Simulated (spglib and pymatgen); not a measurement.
Space group C2/m (No. 12); a = 15.040 Å, b = 3.964 Å, c = 9.106 Å, α = 90.00°, β = 98.11°, γ = 90.00°

| atom | site | symmetry | x | y | z |
|---|---|---|---|---|---|
| Ba | 4i | m | 0.0522 | 0.0000 | 0.7792 |
| Ti | 4i | m | 0.3306 | 0.0000 | 0.5563 |
| Ti | 4i | m | 0.2522 | 0.0000 | 0.2234 |
| Ti | 4i | m | 0.1215 | 0.5000 | 0.1001 |
| O | 2b | 2/m | 0.0000 | 0.5000 | 0.0000 |
| O | 4i | m | 0.0715 | 0.5000 | 0.3020 |
| O | 4i | m | 0.3689 | 0.0000 | 0.3779 |
| O | 4i | m | 0.3264 | 0.0000 | 0.0796 |
| O | 4i | m | 0.1992 | 0.0000 | 0.4307 |
| O | 4i | m | 0.1265 | 0.0000 | 0.1111 |
| O | 4i | m | 0.2410 | 0.5000 | 0.2465 |

**Question.** How many optical modes are there at Γ, of which symmetry, and which show in IR and Raman spectra?

**Answer.** Point group 2/m, 21 atoms in the primitive cell, 63 modes. Γ = 20Ag + 10Bg + 11Au + 22Bu. Acoustic: Au + 2Bu. IR active: 10Au + 20Bu. Raman active: 20Ag + 10Bg. Silent: none. (Labels as in phonopy's character tables, standard setting.)

Structure: Materials Project mp-7733, relaxed with DFT. (spglib and pymatgen; tolerance 0.01 Å.)
